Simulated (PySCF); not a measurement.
Gas-phase reaction: Sn₂O₂ + 2 N₂O + 4 Br₂ ⇌ 2 SnBr₄ + 4 NO

Method: PySCF energies (xtb for GFN2) plus ideal-gas RRHO corrections (1 bar). † marks an energy on the PBE0/def2-TZVP geometry and frequencies; other levels use their own. MP2 and CCSD(T) freeze the core. Open shells (unrestricted): NO (multiplicity 2, electronic degeneracy 4); the rest are closed-shell singlets. GFN2 has no spin-polarisation term. Spin-orbit splitting is ignored; it lowers the true energy and changes the entropy of NO. B3LYP is the form with VWN-RPA correlation. Sn: scalar-relativistic def2 core potential, no spin-orbit coupling. Br: all electrons, no relativistic terms. Sn₂O₂: computed as isolated molecules; such fragments, hydroxides, amides, oligomers or adducts are transient or little studied in the gas. MP2 isn't extrapolated to the basis-set limit; its ΔH°(298 K) is -419.1 kJ in def2-SVP and -269.2 kJ in def2-TZVPP. CCSD(T) isn't extrapolated to the basis-set limit. The harmonic model lacks anharmonicity and excited electronic states, which grow with temperature; levels with a mode under 35 cm⁻¹ are left out. Soft modes under 120 cm⁻¹ make the harmonic entropy rough for SnBr₄.

| level | ΔE electronic, kJ | ΔH°(298 K), kJ | ΔS°(298 K), J/K | ΔG°(800 K), kJ |
|---|---|---|---|---|
| B3LYP/def2-TZVP† | -261 | -268 | -60 | -227 |
| BLYP/def2-TZVP† | -156 | -162 | -60 | -122 |
| CCSD(T)/def2-SVP† | -479 | -485 | -60 | -445 |
| GFN2-xTB | 629 | 622 | -38 | 646 |
| MP2/def2-SVP† | -413 | -419 | -60 | -379 |
| MP2/def2-TZVPP† | -263 | -269 | -60 | -229 |
| PBE/def2-TZVP† | -182 | -188 | -60 | -148 |
ΔH° is lowest at CCSD(T)/def2-SVP† and highest at GFN2-xTB. No reference value is set beside these.
